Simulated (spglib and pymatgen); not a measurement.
Simulated powder pattern, Co Kα, λ = 1.79026 Å (kinematic, ideal powder, no thermal factors, no anomalous dispersion; the 14 strongest lines at most, above 1 %, up to 2θ = 90°):

```tsv
2θ (°)	I/Imax (%)
40.18	24
40.23	90
41.27	100
44.59	19
45.62	13
48.51	41
52.87	28
55.15	13
64.76	12
67.69	12
68.00	11
74.57	20
84.93	11
85.61	13
```

### Question
To which candidate does the pattern belong?
A. PrCuGe, P-6m2 (No. 187), a = b = 4.1952 Å, c = 4.1960 Å, α = β = 90.00°, γ = 120.00°
B. Sr(CuGe)2, I4/mmm (No. 139), a = b = 4.2425 Å, c = 10.2334 Å, α = β = γ = 90.00°
C. Ce3(CuGe)4, Immm (No. 71), a = 4.3577 Å, b = 6.6671 Å, c = 14.1563 Å, α = β = γ = 90.00°
D. Dy(CuGe)2, I4/mmm (No. 139), a = b = 4.0182 Å, c = 10.2613 Å, α = β = γ = 90.00°

### Answer
C, Ce3(CuGe)4, Immm (No. 71), a = 4.3577 Å, b = 6.6671 Å, c = 14.1563 Å, α = β = γ = 90.00°

Other candidates: PrCuGe, DFT-relaxed, Materials Project mp-1219977; Sr(CuGe)2, DFT-relaxed, Materials Project mp-3241; Dy(CuGe)2, DFT-relaxed, Materials Project mp-22066.

The structure is the DFT-relaxed one (GGA, GGA+U or r2SCAN) of Materials Project entry mp-22623. Worked out with spglib and pymatgen to 0.01 Å.
